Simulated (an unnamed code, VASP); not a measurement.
# AlNi3: VASP beside the unnamed code, part 2 of 3

Wanted: the spread between two codes on one cell, functional and k mesh. The cell is a member of a volume series, scaled by 0.985 from a relaxed one, so a pressure remains.

VASP 6.6.1 and the unnamed code.

So far: Set-up; VASP: single point, PBEsol, volume scaled by 0.985.

## 3. The unnamed code: single point, PBEsol, volume scaled by 0.985

Level of this step: the unnamed code beside VASP: Kohn-Sham DFT, plane waves, PBEsol (unnamed code).

The unnamed code runs on its default PAW (the set named soft_2) files.

The same cell, functional, mesh and smearing now go to the unnamed code, which takes its cutoff from its data sets.

File input.yaml:

```yaml
crystal:
  lattice:
    - [3.50115045, 0.0, 0.0]
    - [0.0, 3.50115045, 0.0]
    - [0.0, 0.0, 3.50115045]
  atoms:
    - { symbol: Ni, position: [0.5, 0.5, 0.0], spin: 1.0 }
    - { symbol: Ni, position: [0.5, 0.0, 0.5], spin: 1.0 }
    - { symbol: Ni, position: [0.0, 0.5, 0.5], spin: 1.0 }
    - { symbol: Al, position: [0.0, 0.0, 0.0] }
hamiltonian:
  xc: pbesol
  pseudopotentials: { kind: paw }
magnetization:
  spin_polarized: true
kpoints:
  mp_grid: { grid: [10, 10, 10] }
scf:
  occupations: { method: methfessel_paxton, width: 0.15 }
  n_extra_bands: 8
output:
  forces: true
  stress: true
  eigenvalues: true
```

Command:

```bash
dft run input.yaml --threads 2 --pin off --max-ram 4608MiB --backend cpu --events-out ev --progress --plain --runs-dir out
```

Numbers of over 12 decimals in the logs are rounded to 6 here.

What it wrote:

```text
scf.n_extra_bands = 8 over 29 filled bands (N_el = 57.0): the run solves 37 bands
Engine: dft, aarch64-unknown-linux-gnu
Pseudopotentials: kind: paw
Pseudopotential: Ni, paw, valence charge 18, recommended cutoff 420 eV (normal), Ni.paw
Pseudopotential: Al, paw, valence charge 3, recommended cutoff 420 eV (normal), Al.paw
Functional definition: PBEsol
  exchange = pbesol_x
  correlation = pbesol_c
Crystal: 4 atoms, lattice volume = 42.917 Å³
Basis set: ecut = 420 eV, 847 PW (Γ), exchange–correlation on 48×48×48 points (8 copies of the dense FFT grid, shifted against one another)
Bands: 37, of which v1, the nominal top of the filled ones, is band 29 counted from 1 (28 counted from 0)
Symmetry: 48 space group operations
Space group: Pm-3m (ITA 221), of the structure as read, at distance tolerance 3.5e-5 Å
Magnetic group: BNS 221.92 (UNI 1594), of the structure as read, at distance tolerance 3.5e-5 Å
k-points: 56 of 1000
Non-local potential: Ni, projectors of the file, l = 0: 3, l = 1: 2, l = 2: 3, l = 3: 1
Non-local potential: Al, projectors of the file, l = 0: 2, l = 1: 2, l = 2: 1
PAW form: soft (Blöchl's): semilocal exchange-correlation on the pseudo side does not see the compensation charge
PAW frozen core: Ni, regenerated for the run's functional, and the local potential with it (the file was generated under x = pbe(κ = 0.804, μ = 0.219515), c = pbe(β = 0.066725))
PAW frozen core: Al, regenerated for the run's functional, and the local potential with it (the file was generated under x = pbe(κ = 0.804, μ = 0.219515), c = pbe(β = 0.066725))
PAW one-centre angular grid: Ni, 590 points (default); XC on 64 Gauss nodes
PAW one-centre angular grid: Al, 110 points (default); XC on 64 Gauss nodes
Initial density: superposition of atomic densities (chi_scale 0.1, normalization cell)
Starting moments: Σ|m| = 3 μB on 3 of 4 sites
Initial wavefunctions: pseudopotential atomic-orbital guess
Functional: x = pbesol(κ = 0.804, μ = 0.123457), c = pbesol(β = 0.046)
SCF iter   1: F=—  HF=-17939.154408 eV  |F-HF|=—  |Δ(HF+E_count)|=         —  Δρ=1.32e-1 (↑1.32e-1 ↓4.11e-2)  dr2=3.62e0  dr2_m=2.27e0  M=0.900 μB ∫|m|=1.139 μB  β_m=0.30  ethr=3.10e-3  ⟨swp⟩=5.6  Hψ=14837  notcnv=0  defer=31
Mixer restart at iter 1: flushing history
preconditioner: auto → Kerker (q_TF=auto, 2.860 Å⁻¹)  [metal: Δε(μ)=0.011 eV  Ē_g=8.839 eV  σ=0.150 eV  W_gap=0.04  n_scr=18 (ndim 8)  ℏωp=32.6 eV  f_vac=0.000  D(μ)=3.00/eV (n_scr^D=26)]
spin=Collinear: Kerker preconditioning applied to the charge; magnetization (m = ρ↑ − ρ↓) channel mixes plain (no charge-response kernel on spin).
SCF iter   2: F=—  HF=-17937.817261 eV  |F-HF|=—  |Δ(HF+E_count)|=    1.34e0  Δρ=6.49e-2 (↑4.03e-2 ↓6.49e-2)  dr2=3.62e-1  dr2_m=9.96e-1  M=0.987 μB ∫|m|=1.174 μB  β_m=0.36  ethr=3.10e-3  ⟨swp⟩=2.1  Hψ=7234  notcnv=0  defer=271
SCF iter   3: F=—  HF=-17939.320573 eV  |F-HF|=—  |Δ(HF+E_count)|=    1.50e0  Δρ=5.03e-2 (↑2.54e-2 ↓5.03e-2)  dr2=3.85e-1  dr2_m=5.22e-1  M=0.905 μB ∫|m|=1.088 μB  β_m=0.43  ethr=6.36e-4  ⟨swp⟩=2.0  Hψ=6617  notcnv=0  defer=277
SCF iter   4: F=—  HF=-17940.970522 eV  |F-HF|=—  |Δ(HF+E_count)|=    1.65e0  Δρ=3.49e-2 (↑7.23e-3 ↓3.49e-2)  dr2=4.80e-1  dr2_m=1.38e-1  M=0.714 μB ∫|m|=0.887 μB  β_m=0.71  ethr=6.36e-4  ⟨swp⟩=2.1  Hψ=6542  notcnv=0  defer=277
SCF iter   5: F=—  HF=-17941.162854 eV  |F-HF|=—  |Δ(HF+E_count)|=   1.92e-1  Δρ=1.98e-2 (↑1.21e-2 ↓1.98e-2)  dr2=2.13e-1  dr2_m=7.40e-3  M=0.501 μB ∫|m|=0.624 μB  β_m=0.87  ethr=6.36e-4  ⟨swp⟩=3.0  Hψ=7941  notcnv=0  defer=278
SCF iter   6: F=—  HF=-17941.249087 eV  |F-HF|=—  |Δ(HF+E_count)|=   8.62e-2  Δρ=4.09e-3 (↑4.09e-3 ↓4.05e-3)  dr2=1.35e-2  dr2_m=3.18e-5  M=0.569 μB ∫|m|=0.699 μB  β_m=0.94  ethr=3.74e-4  ⟨swp⟩=2.3  Hψ=6847  notcnv=0  defer=281
SCF iter   7: F=—  HF=-17941.256930 eV  |F-HF|=—  |Δ(HF+E_count)|=   7.84e-3  Δρ=1.99e-3 (↑1.99e-3 ↓1.85e-3)  dr2=3.61e-3  dr2_m=4.61e-6  M=0.579 μB ∫|m|=0.709 μB  β_m=0.89  ethr=2.37e-5  ⟨swp⟩=2.1  Hψ=5649  notcnv=0  defer=281
SCF iter   8: F=—  HF=-17941.257183 eV  |F-HF|=—  |Δ(HF+E_count)|=   2.53e-4  Δρ=5.22e-4 (↑5.22e-4 ↓3.98e-4)  dr2=2.44e-4  dr2_m=2.11e-6  M=0.581 μB ∫|m|=0.711 μB  β_m=0.94  ethr=6.33e-6  ⟨swp⟩=2.1  Hψ=5549  notcnv=0  defer=281
SCF iter   9: F=—  HF=-17941.257198 eV  |F-HF|=—  |Δ(HF+E_count)|=   1.51e-5  Δρ=1.51e-4 (↑1.51e-4 ↓7.08e-5)  dr2=1.42e-5  dr2_m=7.66e-7  M=0.580 μB ∫|m|=0.711 μB  β_m=0.97  ethr=4.28e-7  ⟨swp⟩=2.1  Hψ=5320  notcnv=0  defer=281
SCF iter  10: F=—  HF=-17941.235522 eV  |F-HF|=—  |Δ(HF+E_count)|=         —  Δρ=3.29e-3 (↑3.16e-3 ↓3.29e-3)  dr2=5.95e-6  dr2_m=4.08e-3  M=0.648 μB ∫|m|=0.776 μB  β_m=0.97  ethr=2.49e-8  ⟨swp⟩=2.0  Hψ=5808  notcnv=0  defer=281
Mixer restart at iter 10: flushing history
iteration 10: the input's own smearing fills from here on; a Gaussian of 0.15 eV has filled iterations ahead of it
SCF iter  11: F=—  HF=-17941.236462 eV  |F-HF|=—  |Δ(HF+E_count)|=   9.40e-4  S|Δr|=    0.00e0  Δρ=2.34e-3 (↑2.34e-3 ↓2.30e-3)  dr2=1.60e-6  dr2_m=2.12e-3  M=0.686 μB ∫|m|=0.825 μB  β_m=0.41  ethr=1.04e-8  ⟨swp⟩=2.7  Hψ=7551  notcnv=0  defer=281
SCF iter  12: F=—  HF=-17941.237049 eV  |F-HF|=—  |Δ(HF+E_count)|=   5.87e-4  S|Δr|=    0.00e0  Δρ=1.30e-3 (↑8.45e-4 ↓1.30e-3)  dr2=5.44e-5  dr2_m=4.53e-4  M=0.714 μB ∫|m|=0.871 μB  β_m=0.72  ethr=2.81e-9  ⟨swp⟩=3.1  Hψ=9251  notcnv=0  defer=281
SCF iter  13: F=—  HF=-17941.237131 eV  |F-HF|=—  |Δ(HF+E_count)|=   8.17e-5  S|Δr|=    0.00e0  Δρ=9.78e-4 (↑5.40e-4 ↓9.78e-4)  dr2=5.62e-5  dr2_m=2.18e-4  M=0.737 μB ∫|m|=0.913 μB  β_m=0.61  ethr=2.81e-9  ⟨swp⟩=3.2  Hψ=9820  notcnv=0  defer=281
SCF iter  14: F=—  HF=-17941.237173 eV  |F-HF|=—  |Δ(HF+E_count)|=   4.23e-5  S|Δr|=    0.00e0  Δρ=2.59e-4 (↑1.45e-4 ↓2.59e-4)  dr2=4.24e-6  dr2_m=1.51e-5  M=0.731 μB ∫|m|=0.903 μB  β_m=0.80  ethr=2.81e-9  ⟨swp⟩=2.5  Hψ=7588  notcnv=0  defer=281
SCF iter  15: F=—  HF=-17941.237178 eV  |F-HF|=—  |Δ(HF+E_count)|=   5.06e-6  S|Δr|=    0.00e0  Δρ=4.23e-5 (↑3.28e-5 ↓4.23e-5)  dr2=9.85e-7  dr2_m=1.15e-7  M=0.729 μB ∫|m|=0.901 μB  β_m=0.90  ethr=2.81e-9  ⟨swp⟩=2.0  Hψ=6077  notcnv=0  defer=281
SCF iter  16: F=—  HF=-17941.237178 eV  |F-HF|=—  |Δ(HF+E_count)|=   9.27e-8  S|Δr|=    0.00e0  Δρ=3.22e-5 (↑2.31e-5 ↓3.22e-5)  dr2=2.94e-8  dr2_m=2.96e-7  M=0.729 μB ∫|m|=0.901 μB  β_m=0.84  ethr=1.75e-10  ⟨swp⟩=8.3  Hψ=20001  notcnv=0
SCF iter  17: F=—  HF=-17941.237178 eV  |F-HF|=—  |Δ(HF+E_count)|=   6.93e-8  S|Δr|=    0.00e0  Δρ=4.61e-6 (↑4.61e-6 ↓1.14e-6)  dr2=6.40e-9  dr2_m=2.72e-9  M=0.729 μB ∫|m|=0.901 μB  β_m=0.92  ethr=5.17e-11  ⟨swp⟩=3.6  Hψ=11681  notcnv=0
SCF iter  18: F=-17941.237178 eV  HF=-17941.237178 eV  |F-HF|=1.46e-10  |Δ(HF+E_count)|=  3.89e-10  S|Δr|=    0.00e0  Δρ=9.97e-7 (↑8.25e-7 ↓9.97e-7)  dr2=2.03e-10  dr2_m=2.95e-10  M=0.729 μB ∫|m|=0.901 μB  ethr=1.12e-11  ⟨swp⟩=2.6  Hψ=9233  notcnv=0
SCF 1 converged in 18 iterations: F = -17941.237178 eV  dr2 = 2.03e-10
  greatest PAW one-centre occupation: 1.001 electrons in one spin orbital (limit 2), on the Ni atom at site 0 (counted from 0), in its partial waves of l = 1
this state was not tested for a lower state beside it, because cold or Methfessel-Paxton smearing, or corrected tetrahedra, fill the levels in a way that the test cannot read (fill_not_monotonic; see scf.lower_state_search)
SCF converged after 18 iterations
Magnetization: 0.7288 μB (28.8644 up, 28.1356 down)
Absolute magnetization: 0.9015 μB (∫|ρ↑−ρ↓|, with the PAW one-centre terms)
Spin contamination: 0.0076 ħ² per cell (⟨S²⟩ above its minimum at these occupations)
Per-site moments (μB) at R_I (Å): [(0.268516, 1.021221), (0.268516, 1.021221), (0.268516, 1.021221), (-0.016117, 1.021221)]
Free energy (F): -17941.237178 eV
Harris-Foulkes:  -17941.237178 eV  (|F-HF|=1.46e-10)
Internal energy: -17941.238709 eV  (E = F + TS)
E sigma→0 (E₀):  -17941.237561 eV
Entropy (-TS):   0.001531 eV (0.383 meV/atom)
Fermi energy:    16.688592 eV
--- Per-component energies (eV) ---
  E_band       = -886.375777
  E_kinetic    = 881.483168
  E_local      = -11779.970124  (includes V_loc(G=0)·N_el)
  E_nonlocal   = 1919.114844
  E_hartree    = 5015.689349
  E_xc         = -297.028027
  E_vxc        = -362.631464  (∫ρ·V_xc dr)
  E_paw        = -5240.481854  (= ΣΔE_a)
  E_vpaw       = -1575.753388  (= ΣTr[D̂ρ^β])
  E_aug_tail   = 0.001510  (compensation charges beyond the density's cutoff)
  E_ewald      = -8440.658579
  E_core_change = 0.611006  (= ΣΔE_core)
  E_smearing   = 0.001531  (= −TS)
  E_closure    = 0.000000  (closes the sum)
  Σ components = -17941.237178   (vs F -17941.237178, Δ=0.00e0)
--- Forces (eV/Å), atoms counted from 1 ---
  atom   1  Ni     0.00000000     0.00000000    -0.00000000
  atom   2  Ni     0.00000000    -0.00000000     0.00000000
  atom   3  Ni     0.00000000    -0.00000000    -0.00000000
  atom   4  Al     0.00000000    -0.00000000    -0.00000000
  max |Σ_I F_I| component: 2.18e-28 eV/Å
--- Stress (GPa, compression-positive) ---
        3.230400       0.000000       0.000000
        0.000000       3.230400       0.000000
        0.000000       0.000000       3.230400
  P = ⅓ Tr σ = 3.2304 GPa (32.304 kbar)
--- Band table (eV; the first three rows and the last of 112) ---
  k-point 0 ↑: bands = [... 25 lower, 16.6369, 16.6369, 16.6369, 17.5115, 17.5115, 17.5115, 23.4818, 23.4818, ... 4 higher]
  k-point 1 ↑: bands = [... 25 lower, 16.3318, 16.3913, 16.6370, 17.0270, 17.9792, 17.9792, 23.4667, 23.8512, ... 4 higher]
  k-point 2 ↑: bands = [... 25 lower, 16.1135, 16.2344, 16.2587, 16.6374, 18.8494, 18.8494, 23.4228, 24.1377, ... 4 higher]
  k-point 55 ↓: bands = [... 25 lower, 15.7666, 15.7666, 16.3132, 16.8185, 16.8185, 16.8185, 20.5405, 21.1089, ... 4 higher]
```

Elapsed: 11 s, on 2 threads of Arm Neoverse V1, shared host; peak memory 0.45 GiB; 22 s of CPU time.

The run ends at a pressure of 3.23 GPa.

## 4. Differences

Known differences besides the potentials themselves: the data sets hold 57 valence electrons in the unnamed code (default PAW (the set named soft_2) files) and 33 in VASP; the cutoff is 420 eV in the unnamed code and 450 eV in VASP; the unnamed code makes its cores anew for this functional, VASP keeps those of its PBE data sets; site moments are counted in spheres of each program's own size. Total energies have different zeros and are not compared.

Compared:

```
                                        quantity  unnamed  VASP  difference
                                  pressure (GPa)    3.23  3.36       -0.13
pressure without the unnamed code's Pulay correction (GPa)    3.17  3.36       -0.18
                               total moment (μB)    0.73  0.71       +0.02
                              moment on Ni1 (μB)    0.27  0.25       +0.02
                              moment on Ni2 (μB)    0.27  0.25       +0.02
                              moment on Ni3 (μB)    0.27  0.25       +0.02
```

The unnamed code's pressure holds a Pulay correction of 0.06 GPa; VASP's holds none.

## 5. The unnamed code: single point, LDA, volume scaled by 1.015

A single point gives forces, pressure and levels at one fixed geometry, so differences don't come from the geometry; what else differs is listed under the comparison. The cell compared in this pair holds 42.83 Å³, against 42.92 Å³ for the pair before.

The cell is a member of a volume series, scaled by 1.015 from a relaxed one, so a pressure remains.

input.yaml, as its differences from that of step 3:

```diff
@@ -2,5 +2,5 @@
   lattice:
-    - [3.50115045, 0.0, 0.0]
-    - [0.0, 3.50115045, 0.0]
-    - [0.0, 0.0, 3.50115045]
+    - [3.4987502, 0.0, 0.0]
+    - [0.0, 3.4987502, 0.0]
+    - [0.0, 0.0, 3.4987502]
   atoms:
@@ -11,3 +11,3 @@
 hamiltonian:
-  xc: pbesol
+  xc: lda
   pseudopotentials: { kind: paw }
```

What it wrote:

```text
[...]
Crystal: 4 atoms, lattice volume = 42.829 Å³
Basis set: ecut = 420 eV, 847 PW (Γ)
Bands: 37, of which v1, the nominal top of the filled ones, is band 29 counted from 1 (28 counted from 0)
Symmetry: 48 space group operations
[...]
k-points: 56 of 1000
[...]
Starting moments: Σ|m| = 3 μB on 3 of 4 sites
[...]
k-point 1 ↑: bands = [... 25 lower, 16.1824, 16.2232, 16.4924, 16.8620, 17.8195, 17.8195, 23.3275, 23.6980, ... 4 higher]
  k-point 2 ↑: bands = [... 25 lower, 15.9344, 16.0611, 16.0888, 16.4927, 18.6903, 18.6903, 23.2883, 23.9594, ... 4 higher]
  k-point 55 ↓: bands = [... 25 lower, 15.5587, 15.5587, 16.2130, 16.5763, 16.5763, 16.5763, 20.3317, 20.9047, ... 4 higher]
[key lines of the parts left out:]
SCF converged after 27 iterations
Magnetization: 0.6358 μB (28.8179 up, 28.1821 down)
Free energy (F): -17834.880362 eV
Fermi energy:    16.473458 eV
P = ⅓ Tr σ = -3.3615 GPa (-33.615 kbar)
```

Elapsed: 16 s, on 2 threads; peak memory 0.45 GiB; 30 s of CPU time.

The run ends at a pressure of -3.36 GPa.

## 6. VASP: single point, LDA, volume scaled by 1.015

The same cell, functional (in two slightly different forms), mesh and smearing now go to VASP, with its own data sets and cutoff.

The input asks for a relaxation, which ended at its first step since no free force or stress exceeded the threshold; so it serves as a single point.

File INCAR:

```
SYSTEM = AlNi3
PREC = Accurate
ENCUT = 450
EDIFF = 1E-06
NELM = 100
ISMEAR = 1
SIGMA = 0.15
LREAL = .FALSE.
ALGO = Normal
GGA = CA
NBANDS = 26
ISPIN = 2
MAGMOM = 1 1 1 0
LASPH = .TRUE.
LMAXMIX = 4
LORBIT = 11
LWAVE = .FALSE.
LCHARG = .FALSE.
KPAR = 8
IBRION = 2
NSW = 30
ISIF = 4
EDIFFG = -0.01
```

File POSCAR:

```
AlNi3
1.0
    3.4987501972      0.0000000000      0.0000000000
    0.0000000000      3.4987501972      0.0000000000
    0.0000000000      0.0000000000      3.4987501972
Ni Al
3 1
Direct
    0.5000000000      0.5000000000      0.0000000000
    0.5000000000      0.0000000000      0.5000000000
    0.0000000000      0.5000000000      0.5000000000
    0.0000000000      0.0000000000      0.0000000000
```

File KPOINTS:

```
Automatic mesh
0
Gamma
10 10 10
0 0 0
```

The projector-augmented-wave data sets are Ni and Al (LDA family, release 64).

Command:

```bash
mpirun -np 8 vasp_std
```

What it wrote:

```text
[banner, memory and clock lines left out]
running    8 mpi-ranks, on    1 nodes
[...]
[... a notice as in an earlier step ...]

 LDA part: xc-table for (Slater(with rela. corr.)+CA(PZ))
 , standard interpolation
 POSCAR, INCAR and KPOINTS ok, starting setup
[...]
entering main loop
       N       E                     dE             d eps       ncg     rms          rms(c)
DAV:   1     0.180613296271E+03    0.18061E+03   -0.13174E+04  5976   0.152E+03
DAV:   2    -0.197083694008E+02   -0.20032E+03   -0.18666E+03  5840   0.293E+02
DAV:   3    -0.298625489527E+02   -0.10154E+02   -0.96422E+01  6624   0.876E+01
DAV:   4    -0.300250916221E+02   -0.16254E+00   -0.16236E+00  6868   0.105E+01
[...]
DAV:  16    -0.258210691747E+02    0.31841E-06   -0.48051E-05  7032   0.119E-01    0.211E-02
DAV:  17    -0.258210738378E+02   -0.46631E-05   -0.64366E-06  6348   0.482E-02    0.449E-03
DAV:  18    -0.258210743247E+02   -0.48695E-06   -0.19733E-06  3808   0.198E-02
   1 F= -.25821074E+02 E0= -.25819848E+02  d E =-.258211E+02  mag=     0.5490
[...]
reached required accuracy - stopping structural energy minimisation
```

From OUTCAR (step 6):

```text
  Total       -0.8762053     -0.8762053     -0.8762053      0.0000000      0.0000000      0.0000000
  in kB      -32.7776365    -32.7776365    -32.7776365      0.0000000      0.0000000      0.0000000
  external PRESSURE =     -32.7776365 kB  Pullay stress =       0.0000000 kB

 POSITION                                       TOTAL-FORCE (eV/Angst)
 -----------------------------------------------------------------------------------
      1.74938      1.74938      0.00000         0.000000      0.000000      0.000000
      1.74938      0.00000      1.74938         0.000000      0.000000      0.000000
      0.00000      1.74938      1.74938         0.000000      0.000000      0.000000
      0.00000      0.00000      0.00000         0.000000      0.000000      0.000000
 -----------------------------------------------------------------------------------
    total drift:                                0.000000     -0.000000     -0.000000

  FREE ENERGIE OF THE ION-ELECTRON SYSTEM (eV)
  ---------------------------------------------------
  free  energy   TOTEN  =       -25.8210743247 eV

  energy  without entropy=      -25.8173953575  energy(sigma->0) =      -25.81984800

 magnetization (x)
# of ion       s       p       d       tot
------------------------------------------
    1       -0.001  -0.003   0.194   0.189
    2       -0.001  -0.003   0.194   0.189
    3       -0.001  -0.003   0.194   0.189
    4        0.000  -0.005   0.000  -0.005
--------------------------------------------------
tot         -0.004  -0.015   0.582   0.563

[... 2 parts as in an earlier step ...]

[... 2 further parts left out ...]
[key lines of the parts left out:]
E-fermi :   9.8959
```

## 7. Differences

What differs besides the data sets and the points named for the pairs above, as far as they apply: the two LDA forms differ slightly; VASP's log shows a relativistic correction to its local exchange, the unnamed code's none. Total energies have different zeros and are not compared.

Compared:

```
                                        quantity  unnamed  VASP  difference
                                  pressure (GPa)   -3.36  -3.28       -0.08
pressure without the unnamed code's Pulay correction (GPa)   -3.47  -3.28       -0.19
                               total moment (μB)    0.64   0.55       +0.09
                              moment on Ni1 (μB)    0.23   0.19       +0.04
                              moment on Ni2 (μB)    0.23   0.19       +0.04
                              moment on Ni3 (μB)    0.23   0.19       +0.04
```

The unnamed code's pressure holds a Pulay correction of 0.11 GPa; VASP's holds none.

## 8. The unnamed code: single point, r2SCAN with rVV10, volume scaled by 0.985

A single point gives forces, pressure and levels at one fixed geometry, so differences don't come from the geometry; what else differs is listed under the comparison. The cell compared in this pair holds 42.89 Å³, against 42.83 Å³ for the pair before.

The cell is a member of a volume series, scaled by 0.985 from a relaxed one, so a pressure remains.

input.yaml, the sections that differ from step 5:

```yaml
crystal:
  lattice:
    - [3.50043652, 0.0, 0.0]
    - [0.0, 3.50043652, 0.0]
    - [0.0, 0.0, 3.50043652]
  atoms:
    - { symbol: Ni, position: [0.5, 0.5, 0.0], spin: 1.0 }
    - { symbol: Ni, position: [0.5, 0.0, 0.5], spin: 1.0 }
    - { symbol: Ni, position: [0.0, 0.5, 0.5], spin: 1.0 }
    - { symbol: Al, position: [0.0, 0.0, 0.0] }
hamiltonian:
  xc: r2scan
  pseudopotentials: { kind: paw }
  dispersion: rvv10
output:
  forces: true
  stress: true
  eigenvalues: true
  write_density: true
  write_potential: true
  elf: true
  volumetric_format: npy
# magnetization, kpoints, scf: as in step 5
```

Command:

```bash
dft run input.yaml --threads 2 --pin off --max-ram 4608MiB --backend cpu --events-out ev --progress --plain --runs-dir out
```

What it wrote:

```text
[...]
Crystal: 4 atoms, lattice volume = 42.891 Å³
Basis set: ecut = 500 eV, 1045 PW (Γ), exchange–correlation on 120×120×120 points (64 copies of the dense FFT grid, shifted against one another)
Bands: 37, of which v1, the nominal top of the filled ones, is band 29 counted from 1 (28 counted from 0)
Symmetry: 48 space group operations
[...]
k-point 1 ↑: bands = [... 25 lower, 16.0596, 16.1653, 16.3314, 17.0193, 17.9893, 17.9893, 23.6172, 24.0680, ... 4 higher]
  k-point 2 ↑: bands = [... 25 lower, 15.8530, 16.0314, 16.1035, 16.3317, 18.8781, 18.8781, 23.5648, 24.4636, ... 4 higher]
  k-point 55 ↓: bands = [... 25 lower, 15.6514, 15.6514, 16.1354, 16.9606, 16.9606, 16.9606, 20.7914, 21.3812, ... 4 higher]
[key lines of the parts left out:]
SCF converged after 21 iterations
Magnetization: 0.9106 μB (28.9553 up, 28.0447 down)
Free energy (F): -18074.633936 eV
Fermi energy:    16.743257 eV
P = ⅓ Tr σ = 2.8741 GPa (28.741 kbar)
```

Run time: 37 s. Hardware: 2 threads; peak memory 0.6 GiB; 72 s of CPU time.

The run ends at a pressure of 2.87 GPa.

(Part 2 of 3 ends here.)

[Lines on the potential files, build, host, timing and source positions are cut from VASP's logs without a mark.]

[Logs are printed without paths, hosts, clocks, repeated set-up lines and the standing remarks that a program may print on its own settings, such as how far it seeks lower states.]

[Hosts, paths, dates, database ids (printed as entryN), source tags and the programs' standing remarks are cut or masked in the printed files.]
